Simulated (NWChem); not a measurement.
System: CH₃ClF₂OSi; SMILES OC[Si](F)(F)Cl

```xyz
9

O      0.4512     2.3613     0.2479
C     -0.4899     1.5835    -0.4896
Si    -0.4240    -0.2309    -0.0074
F     -0.9103    -0.4785     1.4941
F     -1.3592    -1.1169    -0.9580
Cl     1.5127    -0.9092    -0.1703
H      1.3440     2.0822    -0.0114
H     -0.3699     1.6994    -1.5789
H     -1.4801     1.9813    -0.2403
```
Atoms are numbered in this order, from 1.

Computed with NWChem. STO-3G and 3-21G are far too small for this property and stand as cheap habits. Coordinates come from a B3LYP/6-31G* (spherical d) optimisation. GIAO values for the isolated, static molecule; σ is the absolute isotropic shielding, δ = σ(reference) − σ with the isolated reference molecule computed at the same levels (13C: tetramethylsilane, 1H: tetramethylsilane, 17O: water, 29Si: tetramethylsilane).

```json
[
 {"level": "LDA (Slater exchange, VWN5)/pcSseg-1", "δ O1 (ppm)": "-0.6", "δ C2 (ppm)": "60.1", "δ Si3 (ppm)": "-19.7", "σ Cl6 (ppm)": "852.9", "δ H7 (ppm)": "-0.08", "δ H8 (ppm)": "3.80", "δ H9 (ppm)": "4.02"},
 {"level": "PBE0/pcSseg-1", "δ O1 (ppm)": "?", "δ C2 (ppm)": "?", "δ Si3 (ppm)": "?", "σ Cl6 (ppm)": "?", "δ H7 (ppm)": "?", "δ H8 (ppm)": "?", "δ H9 (ppm)": "?"},
 {"level": "Hartree-Fock/STO-3G", "δ O1 (ppm)": "-18.7", "δ C2 (ppm)": "37.2", "δ Si3 (ppm)": "3.2", "σ Cl6 (ppm)": "1217.1", "δ H7 (ppm)": "-1.31", "δ H8 (ppm)": "1.80", "δ H9 (ppm)": "2.09"}
]
```

Q: Complete the blanks.

A: 
- PBE0/pcSseg-1, δ O1 (ppm): -7.8
- PBE0/pcSseg-1, δ C2 (ppm): 54.2
- PBE0/pcSseg-1, δ Si3 (ppm): -23.8
- PBE0/pcSseg-1, σ Cl6 (ppm): 897.3
- PBE0/pcSseg-1, δ H7 (ppm): 0.04
- PBE0/pcSseg-1, δ H8 (ppm): 3.49
- PBE0/pcSseg-1, δ H9 (ppm): 3.72
